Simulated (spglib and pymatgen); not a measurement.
Nb$_{2}$Pd in Fmmm

Space group Fmmm (No. 69); a = 3.6363 Å, b = 4.2908 Å, c = 13.0759 Å, α = 90.00°, β = 90.00°, γ = 90.00°

```
atom  site  symmetry       x       y       z
----  ----  --------  ------  ------  ------
Nb      8i       mm2  0.0000  0.0000  0.3377
Pd      4a       mmm  0.0000  0.0000  0.0000
```

Task: List all atoms of the conventional cell.

Result: 12 atoms, in fractional coordinates:

```tsv
atom	x	y	z
Nb	0.0000	0.0000	0.3377
Nb	0.0000	0.0000	0.6623
Nb	0.0000	0.5000	0.1623
Nb	0.0000	0.5000	0.8377
Nb	0.5000	0.0000	0.1623
Nb	0.5000	0.0000	0.8377
Nb	0.5000	0.5000	0.3377
Nb	0.5000	0.5000	0.6623
Pd	0.0000	0.0000	0.0000
Pd	0.0000	0.5000	0.5000
Pd	0.5000	0.0000	0.5000
Pd	0.5000	0.5000	0.0000
```

The structure is the DFT-relaxed one (GGA, GGA+U or r2SCAN) of Materials Project entry mp-1220678. By spglib and pymatgen, symprec 0.01 Å.
